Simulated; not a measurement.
Isomers of C2H5NO. Gas-phase values, no solvent. One relaxed conformer stands for each flexible species; it need not be the lowest. Strings in code marks are SMILES.

Quantity: electronic energy of isomers of C2H5NO relative to `CC(N)=O`, in kcal/mol.

A: `[H]/N=C/CO` (N–C–C–O torsion 0°, C–C–O–H torsion 0°)
B: `C=C(N)O`
C: `C1NCO1`
D: `[H]/N=C(/C)O` (N–C–O–H torsion 0°)
E: `CNC=O` (C–N–C–O torsion 0°)

Task: Put the candidates in order of electronic energy of isomers of C2H5NO relative to `CC(N)=O`, lowest first, for frozen-core CCSD(T)/cc-pVDZ // B3LYP-D3(BJ)/def2-TZVP.

Result: E (9.15 kcal/mol), D (12.8 kcal/mol), B (27.2 kcal/mol), A (28.5 kcal/mol), C (50.8 kcal/mol)
